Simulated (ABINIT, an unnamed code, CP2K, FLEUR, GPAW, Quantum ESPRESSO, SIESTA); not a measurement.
## One structure in several programs: BaZrO₃ (Pm-3m, 5 atoms in the cell)

Self-consistent single point.

```yaml
crystal:
  lattice:
    - [4.19000, 0.00000, 0.00000]
    - [0.00000, 4.19000, 0.00000]
    - [0.00000, 0.00000, 4.19000]
  atoms:
    - { symbol: Ba, position: [0.00000, 0.00000, 0.00000] }
    - { symbol: Zr, position: [0.50000, 0.50000, 0.50000] }
    - { symbol: O, position: [0.50000, 0.00000, 0.50000] }
    - { symbol: O, position: [0.00000, 0.50000, 0.50000] }
    - { symbol: O, position: [0.50000, 0.50000, 0.00000] }
```

Shared settings, as the unnamed code writes them: kpoints.mp_grid.grid = 8 8 8; scf.occupations.method = fermi_dirac; scf.occupations.width = 0.02 eV. Potentials and cutoffs stand in the table.

```json
[
 {"code": "GPAW", "model": "PBEsol, GPAW PAW datasets PBEsol (made by gpaw-setup)", "pressure (GPa)": "–", "gap on the mesh (eV)": "3.117", "cutoff": "900 eV"},
 {"code": "SIESTA", "model": "GGA PBEsol, numerical atomic orbitals DZP, PseudoDojo PBEsol standard norm-conserving potentials (rewritten from UPF to PSML)", "pressure (GPa)": "1.61", "gap on the mesh (eV)": "3.126", "cutoff": "grid 300 Ry"},
 {"code": "unnamed code", "model": "PBEsol, default PAW files made with PBE", "pressure (GPa)": "-1.62", "gap on the mesh (eV)": "3.160", "cutoff": "420 eV"},
 {"code": "Quantum ESPRESSO", "model": "PBEsol, PSlibrary PAW (PBE) pseudopotentials", "pressure (GPa)": "-0.63", "gap on the mesh (eV)": "3.125", "cutoff": "55 Ry"},
 {"code": "CP2K", "model": "PBEsol, GPW, DZVP-MOLOPT-PBE-GTH basis, GTH-PBE potentials (POTENTIAL_UZH)", "pressure (GPa)": "2.26", "gap on the mesh (eV)": "3.062", "cutoff": "grid 500 Ry"},
 {"code": "FLEUR", "model": "PBEsol, all-electron FLAPW (FLEUR), scalar-relativistic valence", "pressure (GPa)": "–", "gap on the mesh (eV)": "3.178", "cutoff": "Kmax 4.6 1/bohr"},
 {"code": "ABINIT", "model": "PBEsol, norm-conserving pseudopotentials (PseudoDojo nc-sr-04 PBEsol standard)", "pressure (GPa)": "-1.33", "gap on the mesh (eV)": "3.166", "cutoff": "42 Ha"}
]
```

A dash marks a value that a program does not give, or that is left out as unsure.

Gaps are read on the mesh.

The spread over the programs that give each value: pressure within 3.88 GPa; gap on the mesh within 0.116 eV.

SIESTA and CP2K use small atom-centred bases, whose incompleteness enters pressures, forces and empty levels differently from a plane-wave cutoff. FLEUR treats all electrons, but the usual bases taken here (sphere radii, linearisation, local orbitals, empty states) were not tested for convergence, so the values are no reference for the others. The unnamed code's pressure is given at a fixed set of plane waves, as the other plane-wave codes print theirs; with its correction for the finite basis it is -1.08 GPa (the shift of 0.54 GPa shows how far the cutoff is from converged). The pressure of GPAW is left out: its cutoff lies under the one at which its stress was checked. In the pressure, SIESTA (by 2.94) and CP2K (by 3.59) lie more than 1 GPa from the median of the plane-wave programs.

The starting cell has typed, rounded lattice constants, without a prior relaxation at this level.

Keys are those of the unnamed code.
